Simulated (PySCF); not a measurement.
Gas-phase reaction: 2 CS ⇌ CS2 + C

Computed with PySCF and rigid-rotor harmonic-oscillator thermochemistry at 1 bar. Table values come from the NASA 1993 polynomials. † marks an energy on the PBE0/def2-TZVP geometry and frequencies. MP2 and CCSD(T) freeze the core. Open shells (unrestricted): C (multiplicity 3, electronic degeneracy 9); the rest are closed-shell singlets. Spin-orbit splitting is ignored; it lowers the true energy and changes the entropy of C. B3LYP is the form with VWN-RPA correlation. For this reaction the table lies outside the span of B3LYP, CCSD(T), M06-2X, MP2, PBE0, r2SCAN, ωB97M-V, ωB97X-V in their largest bases here; which side is off was not settled. MP2 isn't extrapolated to the basis-set limit; its ΔH°(298 K) is 245.7 kJ in def2-SVP and 245.2 kJ in def2-TZVPP. CCSD(T) isn't extrapolated to the basis-set limit; its ΔH°(298 K) is 262.1 kJ in def2-SVP and 259.5 kJ in def2-TZVPP. The harmonic model lacks anharmonicity and excited electronic states, which grow with temperature; levels with a mode under 35 cm⁻¹ are left out. The table's entry may be an old estimate for CS (not checked at source). Warning, large T1 diagnostic: CS (CCSD(T)/def2-TZVPP†).

| level | ΔH°(298 K), kJ | minus table | ΔG°(1200 K), kJ |
|---|---|---|---|
| table | 273.0 | - | 296.4 |
| B3LYP/def2-TZVP† | 234.8 | -38.2 | 259.1 |
| BLYP/def2-TZVP† | 250.7 | -22.3 | 275.0 |
| CCSD(T)/def2-TZVPP† | 259.5 | -13.5 | 283.8 |
| MP2/def2-SVP† | 245.7 | -27.3 | 270.0 |
| PBE/def2-TZVP† | 242.5 | -30.5 | 266.8 |
| r2SCAN/def2-TZVP† | 206.4 | -66.6 | 230.6 |
| ωB97M-V/def2-TZVP† | 264.2 | -8.8 | 288.5 |
| ωB97X-V/def2-TZVP† | 246.2 | -26.8 | 270.4 |
